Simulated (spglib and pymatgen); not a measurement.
LiMnF₃ in P6₃22

Space group P6₃22 (No. 182); a = b = 5.2025 Å, c = 4.8610 Å, α = β = 90.00°, γ = 120.00°

```
atom  site  symmetry       x       y       z
----  ----  --------  ------  ------  ------
Li      2b       3.2  0.0000  0.0000  0.2500
Mn      2d       3.2  0.6667  0.3333  0.2500
F       6g       .2.  0.3111  0.3111  0.0000
```

Problem. Do the factor-group analysis of the Γ-point phonons.

Solution. Point group 622, 10 atoms in the primitive cell, 30 modes. Γ = A1 + 4A2 + 3B1 + 2B2 + 5E1 + 5E2. Acoustic: A2 + E1. IR active: 3A2 + 4E1. Raman active: A1 + 4E1 + 5E2. Silent: 3B1 + 2B2. (Labels as in phonopy's character tables, standard setting.)

Problem. Which tensor components does the point group allow?

Solution. 
| Quantity | Value |
|---|---|
| Point group | 622 |
| Centre of inversion | no |
| Chiral (Sohncke) group | yes |
| Spontaneous polarisation | forbidden |
| Dielectric tensor | 2 independent; non-zero ε11, ε22, ε33 |
| Piezoelectric tensor | 1 independent; non-zero d14, d25 |
| Elastic tensor | 5 independent; non-zero C11, C12, C13, C22, C23, C33, C44, C55, C66 |

(Cartesian frame: a along x, b in the xy plane; Voigt indices.)

Coordinates from mp-754676 of the Materials Project (computed, not measured). By spglib and pymatgen, symprec 0.01 Å.
